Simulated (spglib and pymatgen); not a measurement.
```cif
data_Ag4Ho4Se8
_chemical_formula_sum 'Ho4 Ag4 Se8'
_space_group_name_H-M_alt 'P212121'
_space_group_IT_number 19
_space_group_name_Hall 'P 2ac 2ab'
_cell_length_a 4.21245
_cell_length_b 6.80567
_cell_length_c 13.70892
_cell_angle_alpha 90.000
_cell_angle_beta 90.000
_cell_angle_gamma 90.000
loop_
_atom_site_label
_atom_site_type_symbol
_atom_site_symmetry_multiplicity
_atom_site_Wyckoff_symbol
_atom_site_fract_x
_atom_site_fract_y
_atom_site_fract_z
_atom_site_occupancy
Ho1 Ho 4 a 0.22567 0.20686 0.62777 1
Ag1 Ag 4 a 0.49430 0.29230 0.12558 1
Se1 Se 4 a 0.23123 0.48898 0.47359 1
Se2 Se 4 a 0.22664 0.08777 0.27413 1
```

Question: With the formal charges Ho +3, Ag +1, Se -2, give the electrostatic site potentials and the Ewald energy per formula unit.

Answer: Ewald energy -76.00 eV per HoAgSe2 (-7333 kJ/mol). Potentials: Ho (4a) -23.37 V, Ag (4a) -11.09 V, Se (4a at 0.231, 0.489, 0.474) 17.58 V, Se (4a at 0.227, 0.088, 0.274) 17.81 V (zero of potential: the cell average). This is the point-charge term alone, without repulsion, polarisation or covalency.

Coordinates from mp-12955 of the Materials Project (computed, not measured). Worked out with spglib and pymatgen to 0.01 Å.
